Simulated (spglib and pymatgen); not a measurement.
```cif
data_H4Cu4I4O16
_chemical_formula_sum 'Cu4 H4 I4 O16'
_space_group_name_H-M_alt 'Pnma'
_space_group_IT_number 62
_space_group_name_Hall '-P 2ac 2n'
_cell_length_a 10.80679
_cell_length_b 6.80434
_cell_length_c 4.89771
_cell_angle_alpha 90.000
_cell_angle_beta 90.000
_cell_angle_gamma 90.000
loop_
_atom_site_label
_atom_site_type_symbol
_atom_site_symmetry_multiplicity
_atom_site_Wyckoff_symbol
_atom_site_fract_x
_atom_site_fract_y
_atom_site_fract_z
_atom_site_occupancy
Cu1 Cu 4 a 0.00000 0.00000 0.00000 1
H1 H 4 c 0.01646 0.75000 0.39474 1
I1 I 4 c 0.24533 0.75000 0.00686 1
O1 O 4 c 0.11255 0.25000 0.30515 1
O2 O 8 d 0.33829 0.04796 0.31740 1
O3 O 4 c 0.03460 0.75000 0.19527 1
```

**Question.** Describe the stacking of atomic layers parallel to (011) and the surface mesh of an ideal cut.

**Answer.** Surface mesh 8.384 Å × 10.807 Å, angle 90.0°, area 90.60 Å². The stacking repeats (up to a lateral shift) every 3.975 Å. Layers (atoms within 0.1 Å grouped), per mesh:

```csv
layer,height (Å),atoms,gap to next (Å)
1,0.00,O2,0.32
2,0.32,O2,0.22
3,0.54,Cu2,0.22
4,0.75,O2,0.32
5,1.07,O2,0.51
6,1.58,I2 O2,0.37
7,1.95,H2,0.36
8,2.31,O2,0.22
9,2.52,Cu2,0.22
10,2.74,O2,0.36
11,3.10,H2,0.37
12,3.46,O2 I2,0.51
```

The structure is the DFT-relaxed one (GGA, GGA+U or r2SCAN) of Materials Project entry mp-697072. By spglib and pymatgen, symprec 0.01 Å.
